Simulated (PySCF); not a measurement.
dichlorodifluoromethane (CCl₂F₂), SMILES FC(F)(Cl)Cl. Geometry optimised at PBE0-D3(BJ)/def2-SVP.

### Question
Give the equilibrium geometry at PBE0-D3(BJ)/def2-SVP (PySCF confirms it by a frequency run) as Cartesian coordinates in Å, and its point group. (The exact figures need the calculation; the answer reports its results.)

### Answer
point group C2v.
```xyz
5

F      0.0000    -1.0707     1.1179
C      0.0000     0.0000     0.3430
F      0.0000     1.0707     1.1179
Cl    -1.4560     0.0000    -0.6524
Cl     1.4560     0.0000    -0.6524
```
